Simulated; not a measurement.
H₄Si₂, charge -1, doublet, at the geometry of the source list (a state made from the parent by changing its charge; the spin is typed, not shown lowest) (a gas-phase anion, which may not be bound at this level). Base run: MP2/STO-3G.

The program was given this input:
Input for the program:
```yaml
crystal:
  periodic: [false, false, false]
  atoms:
    - {symbol: Si, position_ang: [-1.08440000, -0.03840000, -0.00870000]}
    - {symbol: Si, position_ang: [1.08440000, 0.03840000, 0.00870000]}
    - {symbol: H, position_ang: [-1.95470000, 1.12440000, -0.08410000]}
    - {symbol: H, position_ang: [-1.87120000, -1.26040000, 0.04670000]}
    - {symbol: H, position_ang: [1.95470000, -1.12440000, 0.08400000]}
    - {symbol: H, position_ang: [1.87120000, 1.26040000, -0.04670000]}
basis:
  gaussian:
    orbitals: STO-3G
total_charge: -1
magnetization: {spin_polarized: true, initial_magnetization: 1}
correlation: {method: mp2}
```

Each row names what was changed in the base input (with any setting that the change needs).

| change | ΔE vs base (kcal/mol) | MP2 correlation (Eh) | basis functions |
|---|---|---|---|
| base | 0.000 | -0.06748 | 22 |
| lower_state_search = off | 0.000 | -0.06748 | 22 |
| electrons = all | (withheld) | (withheld) | 22 |
| fitting = cc-pVTZ-JKFIT (mean field), cc-pVTZ-RIFIT (correlation) | -0.051 | -0.06747 | 22 |
| reference functional = pbe0 | (withheld) | - | 22 |
| method = bccd | -19.42 | -0.06748 | 22 |
| accuracy = high | -0.003 | -0.06748 | 22 |
| method = ccsd | -19.43 | -0.06748 | 22 |
| method = rpa | (withheld) | - | 22 |
| electrons = outside_noble_gas | 0.000 | -0.06748 | 22 |

**Question.** Some entries are withheld; supply them.

**Answer.** 
- electrons = all, ΔE vs base (kcal/mol): -3.44
- electrons = all, MP2 correlation (Eh): -0.07296
- reference functional = pbe0, ΔE vs base (kcal/mol): 1.87
- method = rpa, ΔE vs base (kcal/mol): -23.12

The program warned in this series: the state or the total is in doubt.

A gas-phase anion may not be bound at this level; its values then depend on the basis.
